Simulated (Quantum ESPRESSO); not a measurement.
```
CELL_PARAMETERS angstrom
      4.02141     0.00000     0.00000
      0.00000     4.02141     0.00000
      0.00000     0.00000     8.77209
ATOMIC_POSITIONS crystal
  Li 0.50000 0.50000 0.50000
  Li 0.00000 0.00000 0.50000
  La 0.00000 0.50000 0.86278
  La 0.50000 0.00000 0.13722
  S  0.50000 0.00000 0.66124
  S  0.00000 0.50000 0.33876
  O  0.00000 0.00000 0.00000
  O  0.50000 0.50000 0.00000
```
The cell was made here from a computed Materials Project entry: La3 and its equivalents moved by 0.04 Å along (0.00, 0.00, 1.00), space group kept. The parent is LiLaSO in P4/nmm; whether this form has been observed was not checked. Stability against distortions was not tested. The run has no spin polarisation.

A lattice sum over point charges, one formal value an element (Li +1, La +3, S -2, O -2), with no Sternheimer factor, costs far less than a self-consistent run. Taken along the main axis of each site's self-consistent tensor, it gives:

```tsv
site	V along that axis, point charges (a.u.)
La (atoms 3, 4)	0.020
S (atoms 5, 6)	-0.012
O (atoms 7, 8)	0.005
```

Q: How do the values of a PBE PAW density (pw.x of a modified build of Quantum ESPRESSO, JTH datasets) with the all-electron reconstruction of Petrilli and co-workers compare?

A: 
```json
[
 {"site": "La", "Vzz, PAW (a.u.)": "1.132", "PAW over point charges": "58"},
 {"site": "S", "Vzz, PAW (a.u.)": "-0.071", "PAW over point charges": "6.0"},
 {"site": "O", "Vzz, PAW (a.u.)": "0.035", "PAW over point charges": "7.5"}
]
```
  Cores are frozen. Against all-electron runs on small test molecules, this scheme's |Vzz| missed by −3 % on S, −2 to +6 % on O. La had no test against all-electron runs. Spin–orbit coupling is left out, a limit on La.
